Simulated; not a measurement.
System: GeBr4 (charge 0, singlet). SMILES: [Br][Ge]([Br])([Br])[Br]
Geometry: optimised at B3LYP-D3(BJ)/def2-TZVP.

Computed values are from the program. Correlated levels leave the core frozen unless marked. UHF or UKS for open shells. No spin-orbit coupling. Frozen are the shells of the preceding noble gas and the d and f shells that filled before the atom's block. Non-relativistic. CBS(X,Y): correlation extrapolated as X^-3; Hartree-Fock from the larger set.

Question: What is the dipole moment at CCSD(T)/aug-cc-pVDZ?

Answer: 0.00 D.

Question: What is the total energy at CCSD(T)/CBS(cc-pVTZ,cc-pVQZ)?

Answer: -12366.4350 Eh.

Question: What is the T1 diagnostic at CCSD/cc-pVQZ?

Answer: 0.009.

Question: What is the atomisation energy De at CCSD(T)/CBS(cc-pVTZ,cc-pVQZ)?

Answer: 291.7 kcal/mol.
